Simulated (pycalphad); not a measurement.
Effect of V content in Zr-V

Source of the numbers: pycalphad with the COST 507 light-alloy database (1999); pressure 1 atm. The database dates from 1999; later assessments differ in places, in temperatures and in the compounds included. Amounts are mole fractions of atoms. Diffusion is slow at the low end, where real alloys seldom reach equilibrium.

| alloy | liquidus (K) | first solid | solidus (K) | phases at 640 K |
|---|---|---|---|---|
| Zr-0.09V (at.%) | ___ | BCC_A2 | ___ | ___ |
| Zr-0.36V (at.%) | 2124 | BCC_A2 | 2116 | HCP_A3 1.00, V2ZR under 0.01 |
| Zr-0.54V (at.%) | 2122 | BCC_A2 | 2110 | HCP_A3 1.00, V2ZR under 0.01 |
| Zr-0.72V (at.%) | 2119 | BCC_A2 | 2104 | HCP_A3 0.99, V2ZR 0.01 |
| Zr-1.44V (at.%) | 2111 | BCC_A2 | 2079 | HCP_A3 0.98, V2ZR 0.02 |

### Question
Complete the blanks.

### Answer

- Zr-0.09V (at.%), liquidus (K): 2127
- Zr-0.09V (at.%), solidus (K): 2125
- Zr-0.09V (at.%), phases at 640 K: HCP_A3 1.00

Database names, with the compositions (at.%) that they take in these runs: V2ZR: V 67 Zr 33. BCC_A2 is bcc; HCP_A3 is hcp.
